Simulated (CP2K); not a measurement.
Two runs for the C K edge of 2-isocyanooxazole. Run A: CP2K XAS_TDP, all-electron GAPW, PBEh(45%), aug-cc-pVDZ, TDA, no relativity. Run B differs in one setting.

First lines with a strength over 0.0015. A:

| atom | energy (eV) | states | strength, one atom |
| --- | --- | --- | --- |
| C1 (bonded to N) | 281.39 | 1 | 0.0676 |
|  | 281.58 | 1 | 0.0748 |
|  | 287.10 | 1 | 0.0020 |
|  | 287.94 | 1 | 0.0025 |
|  | 287.95 | 1 | 0.0037 |
| C3 (bonded to 2 N and O) | 284.15 | 1 | 0.0535 |
|  | 287.40 | 1 | 0.0155 |
|  | 289.21 | 1 | 0.0158 |
|  | 289.58 | 1 | 0.0027 |
|  | 289.99 | 1 | 0.0028 |
| C5 (bonded to C, N and H) | 282.50 | 1 | 0.0503 |
|  | 283.87 | 1 | 0.0067 |
|  | 285.44 | 1 | 0.0112 |
|  | 286.19 | 1 | 0.0053 |
|  | 286.47 | 1 | 0.0045 |
| C6 (bonded to C, O and H) | 282.65 | 1 | 0.0515 |
|  | 285.72 | 1 | 0.0043 |
|  | 285.99 | 1 | 0.0277 |
|  | 286.32 | 1 | 0.0132 |
|  | 287.19 | 1 | 0.0021 |

B:

| atom | energy (eV) | states | strength, one atom |
| --- | --- | --- | --- |
| C1 (bonded to N) | 288.67 | 1 | 0.0659 |
|  | 288.86 | 1 | 0.0729 |
|  | 294.38 | 1 | 0.0019 |
|  | 295.22 | 1 | 0.0024 |
|  | 295.23 | 1 | 0.0036 |
| C3 (bonded to 2 N and O) | 289.59 | 1 | 0.0525 |
|  | 292.84 | 1 | 0.0152 |
|  | 294.65 | 1 | 0.0155 |
|  | 295.02 | 1 | 0.0027 |
|  | 295.43 | 1 | 0.0028 |
| C5 (bonded to C, N and H) | 288.38 | 1 | 0.0493 |
|  | 289.74 | 1 | 0.0066 |
|  | 291.31 | 1 | 0.0109 |
|  | 292.07 | 1 | 0.0052 |
|  | 292.35 | 1 | 0.0044 |
| C6 (bonded to C, O and H) | 288.47 | 1 | 0.0504 |
|  | 291.54 | 1 | 0.0042 |
|  | 291.81 | 1 | 0.0271 |
|  | 292.14 | 1 | 0.0130 |
|  | 293.01 | 1 | 0.0020 |

Q: Which was it: the functional, the basis, scalar relativity switched on, GW2X switched on?

GW2X switched on. GW2X shifts an atom's lines together and keeps their spacings. Against PBEh(45%) in aug-cc-pVDZ, the leading lines move by +7.28 eV (C1, to 288.67), +5.44 eV (C3, to 289.59), +5.88 eV (C5, to 288.38) and +5.82 eV (C6, to 288.47).

Wall times in the study that this comes from, which may hold more runs than are used here (CP2K, core-level spectrum, PBEh(45%), all-electron, C4H2N2O, 9 atoms, basis aug-cc-pVDZ): 2 runs, 36 to 87 s each, on 2 threads of Arm Neoverse V2, shared host.

[Hosts, paths, dates, database ids (printed as entryN), source tags and the programs' standing remarks are cut or masked in the printed files.]
